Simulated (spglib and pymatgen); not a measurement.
```
CELL_PARAMETERS angstrom
      4.26356    -4.74897     0.00000
      4.26356     4.74897     0.00000
     -2.46961     0.00000     6.47005
ATOMIC_POSITIONS crystal
  K  0.37973 0.62027 0.75000
  K  0.62027 0.37973 0.25000
  Er 0.90410 0.09590 0.75000
  Er 0.09590 0.90410 0.25000
  C  0.35471 0.10999 0.75713
  C  0.64529 0.89001 0.24287
  C  0.89001 0.64529 0.74287
  C  0.10999 0.35471 0.25713
  O  0.55804 0.10462 0.77941
  O  0.44196 0.89538 0.22059
  O  0.89538 0.44196 0.72059
  O  0.10462 0.55804 0.27941
  O  0.28344 0.25046 0.88345
  O  0.71656 0.74954 0.11655
  O  0.74954 0.71656 0.61655
  O  0.25046 0.28344 0.38345
  O  0.20223 0.96627 0.60658
  O  0.79777 0.03373 0.39342
  O  0.03373 0.79777 0.89342
  O  0.96627 0.20223 0.10658
```

Question: Give the reciprocal lattice vectors (with 2π) and the volume of the Brillouin zone.

Answer: rows in 1/Å:
```
 0.7368  -0.6615   0.2813
 0.7368   0.6615   0.2813
 0.0000   0.0000   0.9711
```

Zone volume 0.9467 Å⁻³.

Question: How many irreducible k-points remain of a Γ-centred 6×6×5 mesh, with time reversal?

Answer: 55 of 180.

Coordinates from mp-1211628 of the Materials Project (computed, not measured). By spglib and pymatgen, symprec 0.01 Å.
